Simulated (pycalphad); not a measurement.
Source of the numbers: pycalphad with the COST 507 light-alloy database (1999); pressure 1 atm. These are 1990s assessments: newer ones move some temperatures and phases. Diffusion is slow at the low end, where real alloys seldom reach equilibrium.

Molar enthalpy of Ti-1.783Al (wt.%) in equilibrium (SER reference):

```json
[
 {"T (K)": "2100", "H (kJ/mol)": "74.26", "phases": "LIQUID"},
 {"T (K)": "2050", "H (kJ/mol)": "71.97", "phases": "LIQUID"},
 {"T (K)": "2000", "H (kJ/mol)": "69.68", "phases": "LIQUID"},
 {"T (K)": "1950", "H (kJ/mol)": "52.81", "phases": "BCC_A2"},
 {"T (K)": "1900", "H (kJ/mol)": "50.94", "phases": "BCC_A2"},
 {"T (K)": "1800", "H (kJ/mol)": "47.31", "phases": "BCC_A2"},
 {"T (K)": "1700", "H (kJ/mol)": "43.83", "phases": "BCC_A2"},
 {"T (K)": "1600", "H (kJ/mol)": "40.47", "phases": "BCC_A2"},
 {"T (K)": "1500", "H (kJ/mol)": "37.22", "phases": "BCC_A2"},
 {"T (K)": "1400", "H (kJ/mol)": "34.08", "phases": "BCC_A2"},
 {"T (K)": "1300", "H (kJ/mol)": "31.02", "phases": "BCC_A2"},
 {"T (K)": "1200", "H (kJ/mol)": "27.70", "phases": "BCC_A2 + HCP_A3"},
 {"T (K)": "1100", "H (kJ/mol)": "20.55", "phases": "HCP_A3"},
 {"T (K)": "1000", "H (kJ/mol)": "17.22", "phases": "HCP_A3"},
 {"T (K)": "900", "H (kJ/mol)": "13.98", "phases": "HCP_A3"},
 {"T (K)": "800", "H (kJ/mol)": "10.83", "phases": "HCP_A3"},
 {"T (K)": "700", "H (kJ/mol)": "7.78", "phases": "HCP_A3"},
 {"T (K)": "600", "H (kJ/mol)": "4.82", "phases": "HCP_A3"},
 {"T (K)": "500", "H (kJ/mol)": "1.97", "phases": "HCP_A3"}
]
```

Cooling from 2000 K to 1950 K, across the freezing range, releases 16.9 kJ/mol, or 357 J/g. The slope is 46 J/(mol K) in the liquid and 37 J/(mol K) just below the solidus, where it includes any heat of precipitation. Liquidus 1952 K, solidus 1950 K. Changes were sought between steps of 50 K, so a narrower field can be missed.

BCC_A2 is bcc; HCP_A3 is hcp.
